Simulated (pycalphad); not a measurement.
All values are pycalphad results on the COST 507 light-alloy database (1999) (1 atm), not direct measurements. No gas phase is included, though pure Al would boil below 3050 K. The database dates from 1999; later assessments differ in places, in temperatures and in the compounds included. Kinetics are ignored, which matters at the lower temperatures.

## W-5.18Al (at.%): equilibrium cooling sequence

| T (K) | phases above | phases below |
|---|---|---|
| 2790.6 | bcc + liquid | bcc |
| 771.5 | bcc | AL4W + bcc |

Changes were sought between steps of 100 K, so a narrower field can be missed. At the top of the range, 3050 K, the alloy is not yet fully liquid: it holds bcc + liquid.

Database names, with the compositions (at.%) that they take in these runs: AL4W: Al 80 W 20.
